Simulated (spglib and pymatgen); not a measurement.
## Ca(PRu)$_{2}$ structure problem

```yaml
crystal:
  lattice:
    - [-2.02330, 2.02330, 4.96367]
    - [2.02330, -2.02330, 4.96367]
    - [2.02330, 2.02330, -4.96367]
  atoms:
    - { symbol: Ca, position: [0.00000, 0.00000, 0.00000] }
    - { symbol: P, position: [0.63571, 0.63571, 0.00000] }
    - { symbol: P, position: [0.36429, 0.36429, 0.00000] }
    - { symbol: Ru, position: [0.75000, 0.25000, 0.50000] }
    - { symbol: Ru, position: [0.25000, 0.75000, 0.50000] }
```

### Question
Reduce this cell to its standard setting and name the space group.

### Answer
Tetragonal, point group 4/mmm, Pearson symbol tI10; the primitive cell holds 5 atoms. Sites, in one of the equivalent choices of origin:

Space group I4/mmm (No. 139); a = b = 4.0466 Å, c = 9.9273 Å, α = β = γ = 90.00°

```tsv
atom	site	symmetry	x	y	z
Ca	2a	4/mmm	0.0000	0.0000	0.0000
P	4e	4mm	0.0000	0.0000	0.3643
Ru	4d	-4m2	0.0000	0.5000	0.2500
```

Coordinates from mp-5157 of the Materials Project (computed, not measured). By spglib and pymatgen, symprec 0.01 Å.
